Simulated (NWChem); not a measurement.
System: C2H6MgS; SMILES [CH3][Mg][S]C

```xyz
10

Mg     0.1532    -0.9795    -0.0025
C     -0.2246    -3.0330     0.0017
H      0.7113    -3.6150     0.0576
H     -0.7531    -3.3570    -0.9109
H     -0.8451    -3.3352     0.8624
S      0.6442     1.2885     0.0007
C     -0.9908     2.1156     0.0000
H     -1.5775     1.8797    -0.8995
H     -0.8053     3.1987     0.0055
H     -1.5829     1.8715     0.8937
```
Atoms are numbered in this order, from 1.

Computed with NWChem. Geometry: optimised at PBE0/def2-SVP. Hybrids' shares of exact exchange are those that their runs print; pure functionals count as 0. The functionals differ in more than this share.

```
row                    share of exact exchange  orbital gap (eV)
---------------------  -----------------------  ----------------
PBE/def2-SVP                              0.00              3.64
PW91/def2-SVP                             0.00              3.59
B3LYP/def2-SVP                            0.20              4.97
PW6B95/def2-SVP                           0.28          withheld
Hartree-Fock/def2-SVP                     1.00             10.21
```

Task: Fit a straight line of the last column on the one before it, predict the withheld value, and compare with the run.

Result: 
1. Means of the 4 shown rows: x = 0.300, y = 5.603. Slope Σ(x − x̄)(y − ȳ)/Σ(x − x̄)² = 4.481/0.6800 = 6.590; intercept 3.626.
2. The shown rows scatter about the line by 0.023 (root mean square); the largest residual is -0.04, at PW91/def2-SVP.
3. At x = 0.28 (PW6B95/def2-SVP; inside the shown range) the line gives 5.47.
4. The run gives 5.46, -0.01 from the line, 0.4 times the scatter.
